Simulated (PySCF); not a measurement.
Gas-phase reaction: SiHCl + SiO₂ + 2 HCl = SiCl₃OH + H₂SiO

Energies from PySCF, thermal terms from the rigid-rotor harmonic-oscillator model, ideal gas at 1 bar. † marks an energy on the PBE0/def2-TZVP geometry and frequencies. MP2 and CCSD(T) freeze the core. All species are closed-shell singlets. B3LYP is the form with VWN-RPA correlation. SiHCl, SiCl₃OH, H₂SiO: computed as isolated molecules; such fragments, hydroxides, amides, oligomers or adducts are transient or little studied in the gas. MP2 isn't extrapolated to the basis-set limit. CCSD(T) isn't extrapolated to the basis-set limit. Warning, large T1 diagnostic: H₂SiO, SiO₂ (CCSD(T)/def2-SVP†, CCSD(T)/def2-TZVPP†).

```tsv
level	ΔH°(298 K), kJ
B3LYP/def2-TZVP†	-491
CCSD(T)/def2-SVP†	(withheld)
CCSD(T)/def2-TZVPP†	-514
HF/def2-TZVP†	-548
MP2/def2-TZVPP†	(withheld)
PBE/def2-TZVP†	-491
PBE0/def2-QZVP†	(withheld)
PBE0/def2-SVP†	-543
r2SCAN/def2-TZVP†	-546
LDA/def2-TZVP†	(withheld)
ωB97X-V/def2-TZVP†	-553
```

### Question
Fill in the missing entries.

### Answer

- CCSD(T)/def2-SVP†, ΔH°(298 K), kJ: -494
- MP2/def2-TZVPP†, ΔH°(298 K), kJ: -535
- PBE0/def2-QZVP†, ΔH°(298 K), kJ: -534
- LDA/def2-TZVP†, ΔH°(298 K), kJ: -565
